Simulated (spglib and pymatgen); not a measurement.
Space group Cmcm (No. 63); a = 6.518 Å, b = 14.471 Å, c = 6.003 Å, α = 90.00°, β = 90.00°, γ = 90.00°

| atom | site | symmetry | x | y | z |
|---|---|---|---|---|---|
| K | 4c | m2m | 0.0000 | 0.5799 | 0.2500 |
| K | 4c | m2m | 0.0000 | 0.2053 | 0.2500 |
| As | 8g | ..m | 0.3152 | 0.3883 | 0.2500 |
| Pd | 4a | 2/m.. | 0.0000 | 0.0000 | 0.0000 |

Q: What layers does a cut along (110) meet, and what is the surface unit cell?

A: Surface mesh 6.003 Å × 7.935 Å, angle 90.0°, area 47.64 Å². The stacking repeats (up to a lateral shift) every 5.943 Å. Layers (atoms within 0.1 Å grouped), per mesh:

```
layer  height (Å)  atoms  gap to next (Å)
-----  ----------  -----  ---------------
1            0.00      K             0.74
2            0.74     As             0.54
3            1.28      K             0.79
4            2.06     As             0.43
5            2.50    Pd2             0.43
6            2.93     As             0.79
7            3.72      K             0.54
8            4.26     As             0.74
9            4.99      K             0.95
```

Coordinates from mp-8147 of the Materials Project (computed, not measured). By spglib and pymatgen, symprec 0.01 Å.
